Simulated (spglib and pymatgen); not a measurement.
## La₂PI₂: one structure

This cell was written in a non-standard basis with a shifted origin.

```yaml
crystal:
  lattice:
    - [2.64872, -6.85004, -1.60722]
    - [0.09064, 3.58795, 2.44111]
    - [-10.17309, -1.22425, 6.03618]
  atoms:
    - { symbol: I, position: [0.95042, 0.62862, 0.03955] }
    - { symbol: I, position: [0.60705, 0.95192, 0.36285] }
    - { symbol: La, position: [0.09081, 0.43568, 0.84661] }
    - { symbol: La, position: [0.46666, 0.14486, 0.55579] }
    - { symbol: P, position: [0.27874, 0.29027, 0.70120] }
```

Question: What is the symmetry of this crystal? Give space group, standard cell and sites.

Answer: Trigonal, point group -3m, Pearson symbol hP5; the primitive cell holds 5 atoms. Sites, in one of the equivalent choices of origin:

Space group P-3m1 (No. 164); a = 4.341 Å, b = 4.341 Å, c = 11.072 Å, α = 90.00°, β = 90.00°, γ = 120.00°

```csv
atom,site,symmetry,x,y,z
La,2d,3m.,0.6667,0.3333,0.1454
P,1a,-3m.,0.0000,0.0000,0.0000
I,2d,3m.,0.3333,0.6667,0.3384
```

Coordinates from mp-571647 of the Materials Project (computed, not measured). By spglib and pymatgen, symprec 0.01 Å.
